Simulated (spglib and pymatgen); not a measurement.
An unreduced description of a crystal follows.

```xyz
9
Lattice="-3.3106 4.4622 2.8476 -0.2241 -3.9120 4.8228 3.2951 4.0118 -3.4147" Properties=species:S:1:pos:R:3 pbc="T T T"
Ge     2.6149     2.3566    -1.1728
Mg     1.0918     1.0383     2.2426
Mg    -1.2454     2.3060     3.1938
Mg    -2.8864     0.9222     6.8710
N     -0.7994     0.1712     2.3725
N      1.9256     1.5304     0.3892
N      0.6953     2.9858     2.9693
N     -2.1090     2.0813     5.0933
Sr    -0.0190     3.5612     0.4300
```

Task: Determine the space group and list the independent atoms.

Result: Monoclinic, point group m, Pearson symbol mS18; the primitive cell holds 9 atoms. Sites, in one of the equivalent choices of origin:

Space group Cm (No. 8); a = 11.959 Å, b = 3.380 Å, c = 8.464 Å, α = 90.00°, β = 134.75°, γ = 90.00°

```tsv
atom	site	symmetry	x	y	z
Sr	2a	m	0.4921	0.5000	0.0027
Mg	2a	m	0.1279	0.5000	0.4513
Mg	2a	m	0.3214	0.5000	0.1797
Mg	2a	m	0.1806	0.0000	0.8127
Ge	2a	m	0.3642	0.0000	0.5646
N	2a	m	0.2540	0.0000	0.6499
N	2a	m	0.2790	0.5000	0.3818
N	2a	m	0.0776	0.5000	0.8108
N	2a	m	0.4032	0.0000	0.1465
```

The structure is the DFT-relaxed one (GGA, GGA+U or r2SCAN) of Materials Project entry mp-1218193. Analysis: spglib and pymatgen, 0.01 Å.
